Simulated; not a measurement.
Quick settings and what they miss: Mg₇Cu (P1, 8 atoms in the cell)

Self-consistent single point.

```yaml
crystal:
  lattice:
    - [6.19671, 0.00000, 0.00000]
    - [-3.09836, 5.36651, 0.00000]
    - [0.00000, 0.00000, 5.01070]
  atoms:
    - { symbol: Mg, position: [0.16484, 0.33105, 0.99901] }
    - { symbol: Mg, position: [0.15651, 0.83037, 0.01339] }
    - { symbol: Mg, position: [0.67294, 0.84163, 0.01206] }
    - { symbol: Mg, position: [0.98071, 0.48749, 0.50326] }
    - { symbol: Mg, position: [0.50313, 0.00950, 0.50582] }
    - { symbol: Mg, position: [0.50901, 0.48492, 0.49223] }
    - { symbol: Mg, position: [0.01200, 0.00925, 0.48442] }
    - { symbol: Cu, position: [0.66753, 0.33912, 0.98982] }
```

Method of the run: LDA (PW92), PAW files made with PBE (plane waves).

Base settings: basis.ecutwfc = 30.9 Ry; kpoints.mp_grid.grid = 4 4 5; hamiltonian.xc = lda; hamiltonian.pseudopotentials = {kind: paw} (the program's default PAW files); scf.occupations.method = cold; scf.occupations.width = 0.0073 Ry.

Tight run (finer mesh or higher cutoff; not a proven limit): basis.ecutwfc: 30.9 Ry → 43.4 Ry; kpoints.mp_grid.grid: 4 4 5 → 6 6 7; scf.convergence.dr2_threshold: default (1e-07 eV) → 1e-09 eV. It gave Fermi level (on the code's own zero) 6.34 eV; pressure -2.59 GPa; largest force (vector length) 0.488 eV/Å.

Quick runs, as changes from the base:
- A: the base itself
- B: basis.ecutwfc: 30.9 Ry → 24.6 Ry; kpoints.mp_grid.grid: 4 4 5 → 2 2 2; scf.occupations.method: cold → methfessel_paxton; scf.occupations.width: 0.0073 Ry → 0.02 Ry
- C: kpoints.mp_grid.grid: 4 4 5 → 4 4 4; scf.occupations.method: cold → methfessel_paxton; scf.occupations.width: 0.0073 Ry → 0.0147 Ry; scf.convergence.dr2_threshold: default (1e-07 eV) → 0.0001 eV
- D: basis.ecutwfc: 30.9 Ry → 21.7 Ry; kpoints.mp_grid.grid: 4 4 5 → 4 4 4; scf.convergence.dr2_threshold: default (1e-07 eV) → 0.0001 eV
- E: basis.ecutwfc: 30.9 Ry → 24.6 Ry; kpoints.mp_grid.grid: 4 4 5 → 6 6 6; hamiltonian.xc: lda → pbesol; scf.convergence.dr2_threshold: default (1e-07 eV) → 0.0001 eV [PBEsol]
- F: basis.ecutwfc: 30.9 Ry → 15.4 Ry; kpoints.mp_grid.grid: 4 4 5 → 2 2 2; hamiltonian.xc: lda → pbesol; scf.occupations.method: cold → fermi_dirac; scf.occupations.width: 0.0073 Ry → 0.01 Ry [PBEsol]

Energies are extrapolated to zero smearing width, which holds to low order in the width alone.

Dashes: energy of E, F, another energy zero.

† marks runs with another functional, U, potentials or spin treatment: their distance from the tight run is not a convergence error alone.

The count of work is k-points × plane waves × bands × iterations; it is no time. 

Pressures in the table are the program's without its Pulay estimate, at a fixed set of plane waves; the tight run's value above holds the estimate.

The starting cell comes from a database of computed structures (which also holds hypothetical and non-ambient phases and stackings), without a prior relaxation at this level. Its atoms were displaced at random from the sites of space group no. 187. Spin polarisation is off.

```
run  energy less tight (meV/atom)  pressure less tight (GPa)  largest miss in a force vector (eV/Å)  count of work / tight
---  ----------------------------  -------------------------  -------------------------------------  ---------------------
A                            -6.8                      -0.05                                  0.060                   0.17
B                            10.8                      -1.40                                  0.050                  0.023
C                             1.6                      -0.09                                  0.045                   0.12
D                            59.1                      -4.13                                  0.034                  0.063
E†                              –                       1.13                                  0.048                   0.29
F†                              –                     -87.79                                  0.076                  0.012
```

Among the runs at the tight run's level, the energy misses run from 1.6 to 59.1 meV/atom.

Keys are those of the program.
